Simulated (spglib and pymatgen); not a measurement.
**RbSrCl3: a form to analyse**

RbSrCl₃: trigonal, a = 7.6748 Å, b = 7.6748 Å, c = 21.4191 Å, α = 90.00°, β = 90.00°, γ = 120.00°.

Question: Give the spacings of the planes (322) and (-1 2 -1) and the angle between them.

Answer: d(322) = 1.510 Å, d(-1 2 -1) = 3.777 Å, angle between normals 68.8°; both lie in the zone [-6 1 8].

Question: Compute d for (0 -1 2) and (-1 1 3) and their interplanar angle.

Answer: d(0 -1 2) = 5.647 Å, d(-1 1 3) = 4.865 Å, angle between normals 87.2°; both lie in the zone [-5 -2 -1].

Question: Compute d for (1 2 -1) and (-1 3 -2) and their interplanar angle.

Answer: d(1 2 -1) = 2.495 Å, d(-1 3 -2) = 2.446 Å, angle between normals 38.2°; both lie in the zone [-1 3 5].

The structure is the DFT-relaxed one (GGA, GGA+U or r2SCAN) of Materials Project entry mp-998755. (spglib and pymatgen; tolerance 0.01 Å.)
